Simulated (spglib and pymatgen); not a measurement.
**Cs5FeO4: one structure**

Space group P2₁/c (No. 14); a = 8.9610 Å, b = 10.7129 Å, c = 11.1910 Å, α = γ = 90.00°, β = 97.70°

| atom | site | symmetry | x | y | z |
|---|---|---|---|---|---|
| Cs | 4e | 1 | 0.0445 | 0.6692 | 0.0319 |
| Cs | 4e | 1 | 0.2675 | 0.1497 | 0.2406 |
| Cs | 4e | 1 | 0.4358 | 0.8095 | 0.0212 |
| Cs | 4e | 1 | 0.1082 | 0.5066 | 0.3574 |
| Cs | 4e | 1 | 0.3992 | 0.4671 | 0.1403 |
| Fe | 4e | 1 | 0.2203 | 0.8321 | 0.2674 |
| O | 4e | 1 | 0.2037 | 0.9270 | 0.1208 |
| O | 4e | 1 | 0.7111 | 0.4371 | 0.0970 |
| O | 4e | 1 | 0.0264 | 0.7683 | 0.2830 |
| O | 4e | 1 | 0.6397 | 0.2011 | 0.2457 |

Question: Treat the ions as point charges Cs +1, Fe +3, O -2: what are the Madelung potentials and the lattice sum per formula unit?

Answer: Ewald energy -149.56 eV per Cs5FeO4 (-14431 kJ/mol). Potentials: Cs (4e at 0.044, 0.669, 0.032) -8.63 V, Cs (4e at 0.267, 0.150, 0.241) -8.43 V, Cs (4e at 0.436, 0.809, 0.021) -8.15 V, Cs (4e at 0.108, 0.507, 0.357) -8.92 V, Cs (4e at 0.399, 0.467, 0.140) -8.16 V, Fe (4e) -36.15 V, O (4e at 0.204, 0.927, 0.121) 18.28 V, O (4e at 0.711, 0.437, 0.097) 18.50 V, O (4e at 0.026, 0.768, 0.283) 18.66 V, O (4e at 0.640, 0.201, 0.246) 18.75 V (zero of potential: the cell average). This is the point-charge term alone, without repulsion, polarisation or covalency.

Structure: Materials Project mp-1201412, relaxed with DFT. By spglib and pymatgen, symprec 0.01 Å.
